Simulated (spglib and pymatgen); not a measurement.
**Ho$_{2}$Ru$_{2}$O$_{7}$: one structure**

Space group Fd-3m, origin choice 1 (No. 227); a = b = c = 10.2135 Å, α = β = γ = 90.00°

| atom | site | symmetry | x | y | z |
|---|---|---|---|---|---|
| Ho | 16c | .-3m | 0.1250 | 0.1250 | 0.1250 |
| Ru | 16d | .-3m | 0.6250 | 0.6250 | 0.6250 |
| O | 48f | 2.mm | 0.0000 | 0.0000 | 0.2866 |
| O | 8a | -43m | 0.0000 | 0.0000 | 0.0000 |

### Question
With the formal charges Ho +3, Ru +4, O -2, give the electrostatic site potentials and the Ewald energy per formula unit.

### Answer
Ewald energy -433.51 eV per Ho2Ru2O7 (-41827 kJ/mol). Potentials: Ho (16c) -32.14 V, Ru (16d) -43.24 V, O (48f) 23.74 V, O (8a) 21.70 V (zero of potential: the cell average). This is the point-charge term alone, without repulsion, polarisation or covalency.

The structure is the DFT-relaxed one (GGA, GGA+U or r2SCAN) of Materials Project entry mp-30889. Worked out with spglib and pymatgen to 0.01 Å.
